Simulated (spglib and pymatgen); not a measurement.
Simulated powder pattern, Cu Kα, λ = 1.54184 Å (kinematic, ideal powder, no thermal factors, no anomalous dispersion; the 14 strongest lines at most, above 1 %, up to 2θ = 90°):

```
2θ (°)  I/Imax (%)
------  ----------
19.36           61
23.25           42
25.61           40
28.61           51
29.57           39
29.69          100
32.07           82
32.42           41
37.03           44
41.71           56
42.89           39
43.25           94
43.76           71
47.06           38
```

Question: Pick the candidate that matches the pattern.
A. ZrAu4, Pnma (No. 62), a = 5.0794 Å, b = 4.9308 Å, c = 14.4529 Å, α = β = γ = 90.00°
B. Cu6Sn5, C2/c (No. 15), a = 10.9580 Å, b = 7.2986 Å, c = 9.8370 Å, α = γ = 90.00°, β = 98.76°
C. SnO, Pmn2₁ (No. 31), a = 3.3550 Å, b = 5.6741 Å, c = 4.2220 Å, α = β = γ = 90.00°
D. Sn2Au, Pbca (No. 61), a = 6.9561 Å, b = 7.0665 Å, c = 12.0363 Å, α = β = γ = 90.00°

Answer: D, Sn2Au, Pbca (No. 61), a = 6.9561 Å, b = 7.0665 Å, c = 12.0363 Å, α = β = γ = 90.00°

Other candidates: Cu6Sn5, DFT-relaxed, Materials Project mp-1233; ZrAu4, DFT-relaxed, Materials Project mp-17813; SnO, DFT-relaxed, Materials Project mp-545552.

Structure: Materials Project mp-1462, relaxed with DFT. Analysis: spglib and pymatgen, 0.01 Å.
